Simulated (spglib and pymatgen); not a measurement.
Film: LiMnO2, I4₁/amd, origin choice 1 (No. 141), a = b = 5.6459 Å, c = 9.2193 Å, α = β = γ = 90.00°.

Substrate: ZnO, P6₃mc (No. 186), a = b = 3.2373 Å, c = 5.2221 Å, α = β = 90.00°, γ = 120.00°; face (110).

**Question.** How well do low-index faces of LiMnO2 match ZnO (110)? Give a small common cell within about 3 % in length and 1 % in angle.

**Answer.** This is not unique; one that fits is lattice matching after Zur and McGill, cells up to 250 Å², about 3 % in length and 1 % in angle, strain as put on the film; geometry alone, chemistry at the interface ignored.

```csv
film face,film meshes,substrate meshes,area (Å²),side 1 (Å),side 2 (Å),angle (°),strain 1 (%),strain 2 (%)
(001),none,–,–,–,–,–,–,–
(100),4,7,205.0,5.61,36.55,90.0,-0.7,-0.9
(110),none,–,–,–,–,–,–,–
(101),none,–,–,–,–,–,–,–
```

ZnO: Coordinates from mp-2133 of the Materials Project (computed, not measured).

Coordinates from mp-556415 of the Materials Project (computed, not measured). By spglib and pymatgen, symprec 0.01 Å.
